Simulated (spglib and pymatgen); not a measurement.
## Zr₆Al₂Fe in P-62m

```cif
data_Al2FeZr6
_chemical_formula_sum 'Zr6 Al2 Fe1'
_space_group_name_H-M_alt 'P-62m'
_space_group_IT_number 189
_space_group_name_Hall 'P -6 -2'
_cell_length_a 7.94462
_cell_length_b 7.94462
_cell_length_c 3.31188
_cell_angle_alpha 90.000
_cell_angle_beta 90.000
_cell_angle_gamma 120.000
loop_
_atom_site_label
_atom_site_type_symbol
_atom_site_symmetry_multiplicity
_atom_site_Wyckoff_symbol
_atom_site_fract_x
_atom_site_fract_y
_atom_site_fract_z
_atom_site_occupancy
Zr1 Zr 3 f 0.00000 0.60143 0.00000 1
Zr2 Zr 3 g 0.75192 0.75192 0.50000 1
Al1 Al 2 d 0.33333 0.66667 0.50000 1
Fe1 Fe 1 a 0.00000 0.00000 0.00000 1
```

### Question
How many optical modes are there at Γ, of which symmetry, and which show in IR and Raman spectra?

### Answer
Point group -6m2, 9 atoms in the primitive cell, 27 modes. Γ = 2A1' + 2A2' + 7E' + A1'' + 4A2'' + 2E''. Acoustic: E' + A2''. IR active: 6E' + 3A2''. Raman active: 2A1' + 6E' + 2E''. Silent: 2A2' + A1''. (Labels as in phonopy's character tables, standard setting.)

Structure: Materials Project mp-11038, relaxed with DFT. Analysis: spglib and pymatgen, 0.01 Å.
